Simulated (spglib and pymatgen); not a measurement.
**HoSI: a form to analyse**

HoSI: orthorhombic, a = 4.1591 Å, b = 5.3145 Å, c = 9.8939 Å, α = 90.00°, β = 90.00°, γ = 90.00°.

Question: Give the spacings of the planes (2 -1 1) and (013) and the angle between them.

Answer: d(2 -1 1) = 1.901 Å, d(013) = 2.802 Å, angle between normals 91.5°; both lie in the zone [-2 -3 1].

Question: Compute d for (0 2 -1) and (2 3 -2) and their interplanar angle.

Answer: d(0 2 -1) = 2.566 Å, d(2 3 -2) = 1.301 Å, angle between normals 39.0°; both lie in the zone [-1 -2 -4].

Question: Compute d for (112) and (0 -1 3) and their interplanar angle.

Answer: d(112) = 2.731 Å, d(0 -1 3) = 2.802 Å, angle between normals 78.6°; both lie in the zone [5 -3 -1].

Structure: Materials Project mp-1018731, relaxed with DFT. By spglib and pymatgen, symprec 0.01 Å.
